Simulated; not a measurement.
An input for the program (Boron (R-3m, 12 atoms a cell)):

```yaml
crystal:
  lattice:
    - [2.45895, 1.4196754444, 4.1935]
    - [-2.45895, 1.4196754444, 4.1935]
    - [0.0, -2.8393508888, 4.1935]
  atoms:
    - { symbol: B, position: [0.01019, 0.65361, 0.01019] }
    - { symbol: B, position: [0.01019, 0.01019, 0.65361] }
    - { symbol: B, position: [0.65361, 0.01019, 0.01019] }
    - { symbol: B, position: [0.98981, 0.34639, 0.98981] }
    - { symbol: B, position: [0.34639, 0.98981, 0.98981] }
    - { symbol: B, position: [0.98981, 0.98981, 0.34639] }
    - { symbol: B, position: [0.22118, 0.6306, 0.22118] }
    - { symbol: B, position: [0.22118, 0.22118, 0.6306] }
    - { symbol: B, position: [0.6306, 0.22118, 0.22118] }
    - { symbol: B, position: [0.77882, 0.3694, 0.77882] }
    - { symbol: B, position: [0.3694, 0.77882, 0.77882] }
    - { symbol: B, position: [0.77882, 0.77882, 0.3694] }
kpoints:
  mp_grid: { grid: [4, 4, 4] }
hamiltonian:
  xc: pbe
scf:
  occupations: { method: fixed }
gw:
  n_empty_bands: 366
  ecut_chi: 150.0
  qp_bands: [v4, c4]
  qp_kpoints: band_edges
  screening: { model: contour_deformation }
```

```sh
dft run input.yaml --threads 3 --pin off --max-ram 64512MiB --backend cuda --events-out ev --progress --plain --runs-dir out --devices 1 --max-vram 24GiB  # rebuilt from the run's record
```

**Question.** Estimate wall time and host memory on 1 × NVIDIA H100 80GB HBM3 (shared by 3 runs) with 3 threads of AMD EPYC 7R13 (Zen 3), shared host.

It took 19 s; on shared hardware allow 9.5 s to 38 s. Peak host memory was 1.6 GiB. The sizes that set the cost: 1731 plane waves a state, 13 irreducible k points, 384 bands summed, 345 plane waves in the screening and 6 SCF cycles.

The screening grows as filled bands × empty bands × pairs of k points, times the square of the screening basis for the matrix.

[Paths, hosts, dates, memory and timing lines, banners, echoed tables and standing remarks are left out of the program output.]

[Logs are printed without paths, hosts, clocks, repeated set-up lines and the standing remarks that a program may print on its own settings, such as how far it seeks lower states.]

[Runs of the session that timed out or met a known fault of the program may be left out.]

[Cells called generated may have been cut or substituted from an entry of the Crystallography Open Database or the Materials Project.]

[Hosts, paths, dates, database ids (printed as entryN), source tags and the programs' standing remarks are cut or masked in the printed files.]
